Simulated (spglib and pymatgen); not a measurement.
Simulated powder pattern, Fe Kα, λ = 1.93735 Å (kinematic, ideal powder, no thermal factors, no anomalous dispersion; the 14 strongest lines at most, above 1 %, up to 2θ = 90°):

| 2θ (°) | I/Imax (%) |
|---|---|
| 24.91 | 22 |
| 25.59 | 13 |
| 36.01 | 86 |
| 36.94 | 100 |
| 51.10 | 13 |
| 52.17 | 77 |
| 52.58 | 18 |
| 52.90 | 75 |
| 58.01 | 25 |
| 59.03 | 18 |
| 67.15 | 17 |
| 78.63 | 21 |
| 87.42 | 22 |
| 88.58 | 26 |

Question: Which structure gives this pattern?
A. Al2Au, Fm-3m (No. 225), a = b = c = 6.0047 Å, α = β = γ = 90.00°
B. AlAu, P2₁/m (No. 11), a = 6.2694 Å, b = 3.5032 Å, c = 6.2698 Å, α = γ = 90.00°, β = 91.52°
C. AlAu2, I4/mmm (No. 139), a = b = 3.3430 Å, c = 8.7981 Å, α = β = γ = 90.00°
D. AuCl, I4₁/amd, origin choice 1 (No. 141), a = b = 6.9037 Å, c = 8.6408 Å, α = β = γ = 90.00°

Answer: B, AlAu, P2₁/m (No. 11), a = 6.2694 Å, b = 3.5032 Å, c = 6.2698 Å, α = γ = 90.00°, β = 91.52°

Other candidates: Al2Au, DFT-relaxed, Materials Project mp-2647; AuCl, DFT-relaxed, Materials Project mp-32780; AlAu2, DFT-relaxed, Materials Project mp-1018179.

The structure is the DFT-relaxed one (GGA, GGA+U or r2SCAN) of Materials Project entry mp-1399. Analysis: spglib and pymatgen, 0.01 Å.
